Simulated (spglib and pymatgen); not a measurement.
**Tb2AlFe3 in R-3m**

Space group R-3m, hexagonal axes (No. 166); a = b = 5.2314 Å, c = 12.7277 Å, α = β = 90.00°, γ = 120.00°

| atom | site | symmetry | x | y | z |
|---|---|---|---|---|---|
| Tb | 6c | 3m | 0.0000 | 0.0000 | 0.3773 |
| Al | 3a | -3m | 0.0000 | 0.0000 | 0.0000 |
| Fe | 9d | .2/m | 0.5000 | 0.5000 | 0.5000 |

### Question
Describe the stacking of atomic layers parallel to (001) and the surface mesh of an ideal cut.

### Answer
Surface mesh 5.231 Å × 5.231 Å, angle 120.0°, area 23.70 Å². The stacking repeats (up to a lateral shift) every 4.243 Å. Layers (atoms within 0.1 Å grouped), per mesh:

```tsv
layer	height (Å)	atoms	gap to next (Å)
1	0.00	Fe3	1.56
2	1.56	Tb	0.56
3	2.12	Al	0.56
4	2.68	Tb	1.56
```

Structure: Materials Project mp-1217696, relaxed with DFT. Worked out with spglib and pymatgen to 0.01 Å.
